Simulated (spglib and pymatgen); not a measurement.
```cif
data_Pt16Sr20
_chemical_formula_sum 'Sr20 Pt16'
_space_group_name_H-M_alt 'Pnma'
_space_group_IT_number 62
_space_group_name_Hall '-P 2ac 2n'
_cell_length_a 7.89637
_cell_length_b 15.73410
_cell_length_c 8.22340
_cell_angle_alpha 90.000
_cell_angle_beta 90.000
_cell_angle_gamma 90.000
loop_
_atom_site_label
_atom_site_type_symbol
_atom_site_symmetry_multiplicity
_atom_site_Wyckoff_symbol
_atom_site_fract_x
_atom_site_fract_y
_atom_site_fract_z
_atom_site_occupancy
Sr1 Sr 8 d 0.15725 0.62122 0.32793 1
Sr2 Sr 8 d 0.49862 0.09532 0.31887 1
Sr3 Sr 4 c 0.18426 0.25000 0.48691 1
Pt1 Pt 8 d 0.16836 0.03947 0.53002 1
Pt2 Pt 4 c 0.05192 0.25000 0.89856 1
Pt3 Pt 4 c 0.29828 0.25000 0.13079 1
```

Problem. How many optical modes are there at Γ, of which symmetry, and which show in IR and Raman spectra?

Solution. Point group mmm, 36 atoms in the primitive cell, 108 modes. Γ = 15Ag + 12B1g + 15B2g + 12B3g + 12Au + 15B1u + 12B2u + 15B3u. Acoustic: B1u + B2u + B3u. IR active: 14B1u + 11B2u + 14B3u. Raman active: 15Ag + 12B1g + 15B2g + 12B3g. Silent: 12Au. (Labels as in phonopy's character tables, standard setting.)

Coordinates from mp-1203497 of the Materials Project (computed, not measured). Worked out with spglib and pymatgen to 0.01 Å.
